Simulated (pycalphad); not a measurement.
# Effect of Fe content in Al-Fe-Mg

All values are pycalphad results on the COST 507 light-alloy database (1999) (1 atm), not direct measurements. The database dates from 1999; later assessments differ in places, in temperatures and in the compounds included. The system is extrapolated from its subsystems; higher-order compounds may be missing. Amounts are mole fractions of atoms. Diffusion is slow at the low end, where real alloys seldom reach equilibrium.

| alloy | liquidus (°C) | first solid | solidus (°C) | phases at 177 °C |
|---|---|---|---|---|
| Al-9.831Fe-4.21Mg (wt.%) | 933 | AL13FE4 | 570 | FCC_A1 0.72, AL13FE4 0.21, ALMG_BETA 0.07 |
| Al-12.89Fe-4.14Mg (wt.%) | … | AL13FE4 | … | … |
| Al-18.71Fe-4.007Mg (wt.%) | 1045 | AL13FE4 | 539 | FCC_A1 0.49, AL13FE4 0.42, ALMG_BETA 0.09 |

**Question.** Some entries are withheld; supply them.

**Answer.** 
- Al-12.89Fe-4.14Mg (wt.%), liquidus (°C): 979
- Al-12.89Fe-4.14Mg (wt.%), solidus (°C): 562
- Al-12.89Fe-4.14Mg (wt.%), phases at 177 °C: FCC_A1 0.64, AL13FE4 0.28, ALMG_BETA 0.07

Database names, with the compositions (at.%) that they take in these runs: AL13FE4: Al 76 Fe 24; ALMG_BETA: Al 61 Mg 39. FCC_A1 is fcc.
